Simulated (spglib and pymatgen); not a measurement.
## Pr4C2Cl5: one structure

```cif
data_C4Cl10Pr8
_chemical_formula_sum 'Pr8 C4 Cl10'
_space_group_name_H-M_alt 'Immm'
_space_group_IT_number 71
_space_group_name_Hall '-I 2 2'
_cell_length_a 3.89597
_cell_length_b 7.88407
_cell_length_c 17.36633
_cell_angle_alpha 90.000
_cell_angle_beta 90.000
_cell_angle_gamma 90.000
loop_
_atom_site_label
_atom_site_type_symbol
_atom_site_symmetry_multiplicity
_atom_site_Wyckoff_symbol
_atom_site_fract_x
_atom_site_fract_y
_atom_site_fract_z
_atom_site_occupancy
Pr1 Pr 4 j 0.00000 0.50000 0.17202 1
Pr2 Pr 4 h 0.00000 0.21309 0.50000 1
C1 C 4 j 0.00000 0.50000 0.04070 1
Cl1 Cl 8 l 0.00000 0.27409 0.33230 1
Cl2 Cl 2 a 0.00000 0.00000 0.00000 1
```

Problem. Which lines does a powder of this crystal give with Mo Kα radiation (λ = 0.71073 Å)?

Solution. Simulated powder pattern, Mo Kα, λ = 0.71073 Å (kinematic, ideal powder, no thermal factors, no anomalous dispersion; the 30 strongest lines at most, above 1 %, up to 2θ = 45°):

```tsv
2θ (°)	d (Å)	I/Imax (%)	hkl
4.69	8.683	15	(002)
5.67	7.179	53	(011)
8.74	4.666	31	(013)
10.73	3.801	11	(101)
11.36	3.589	28	(022)
11.68	3.493	18	(110)
12.59	3.240	37	(112)
12.62	3.232	37	(103)
12.84	3.178	11	(015)
13.99	2.918	13	(024)
14.10	2.894	61	(006)
14.92	2.736	100	(121)
15.01	2.721	16	(114)
17.08	2.393	40	(033)
18.77	2.179	16	(130)
18.88	2.166	61	(125)
20.77	1.971	15	(040)
21.02	1.948	22	(200)
22.17	1.848	23	(127)
22.23	1.844	13	(118)
23.56	1.741	15	(136)
25.20	1.629	16	(046)
25.41	1.616	23	(206)
26.42	1.555	14	(039)+(1 1 10)
27.21	1.511	21	(233)
28.55	1.441	14	(152)
29.73	1.385	20	(154)+(240)
30.03	1.372	17	(1 2 11)
33.04	1.250	14	(246)
34.00	1.215	11	(239)
```

Coordinates from mp-570498 of the Materials Project (computed, not measured). Worked out with spglib and pymatgen to 0.01 Å.
